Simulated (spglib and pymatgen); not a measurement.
**In$_{2}$Ge$_{2}$O$_{7}$: a form to analyse**

This cell was written in a non-standard basis with a shifted origin.

```
CELL_PARAMETERS angstrom
      1.06466     8.83646    -4.83806
     -3.35082    -4.41823     0.00000
      2.28615     4.41823     4.83806
ATOMIC_POSITIONS crystal
  Ge 0.58120 0.98911 0.12608
  Ge 0.04940 0.57939 0.77996
  In 0.50828 0.97723 0.64600
  In 0.12232 0.59127 0.26004
  O  0.40557 0.78159 0.26982
  O  0.40994 0.61096 0.75933
  O  0.88954 0.62642 0.81559
  O  0.22503 0.78691 0.63622
  O  0.74106 0.94208 0.09045
  O  0.22066 0.95754 0.14671
  O  0.81530 0.78425 0.45302
```

Question: Find the space group, the conventional cell and the occupied Wyckoff positions.

Answer: Monoclinic, point group 2/m, Pearson symbol mS22; the primitive cell holds 11 atoms. Sites, in one of the equivalent choices of origin:

Space group C2/m (No. 12); a = 6.702 Å, b = 8.836 Å, c = 4.954 Å, α = 90.00°, β = 102.41°, γ = 90.00°

```
atom  site  symmetry       x       y       z
----  ----  --------  ------  ------  ------
In      4g         2  0.0000  0.3070  0.0000
Ge      4i         m  0.2341  0.0000  0.4072
O       8j         1  0.2398  0.1656  0.2117
O       2c       2/m  0.5000  0.5000  0.5000
O       4i         m  0.0903  0.5000  0.2735
```

Coordinates from mp-5280 of the Materials Project (computed, not measured). Analysis: spglib and pymatgen, 0.01 Å.
